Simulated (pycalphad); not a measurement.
Source of the numbers: pycalphad with the COST 507 light-alloy database (1999); pressure 1 atm. These are 1990s assessments: newer ones move some temperatures and phases. Kinetics are ignored, which matters at the lower temperatures.

Molar enthalpy of Nb-38.85Ti (at.%) in equilibrium (SER reference):

```tsv
T (°C)	H (kJ/mol)	phases
2727	120.29	liquid
2527	111.58	liquid
2327	102.96	liquid
2227	98.75	liquid
2127	92.17	liquid + bcc
1927	63.45	bcc
1827	59.71	bcc
1727	56.07	bcc
1527	49.11	bcc
1327	42.56	bcc
1127	36.35	bcc
927	30.41	bcc
727	24.67	bcc
527	17.21	bcc + hcp
327	8.38	bcc + hcp
```

Cooling from 2227 °C to 1927 °C, across the freezing range, releases 35.3 kJ/mol, or 468 J/g. The slope is 42 J/(mol K) in the liquid and 37 J/(mol K) just below the solidus, where it includes any heat of precipitation. Liquidus 2137 °C, solidus 2024 °C. Changes were sought between steps of 100 K, so a narrower field can be missed.
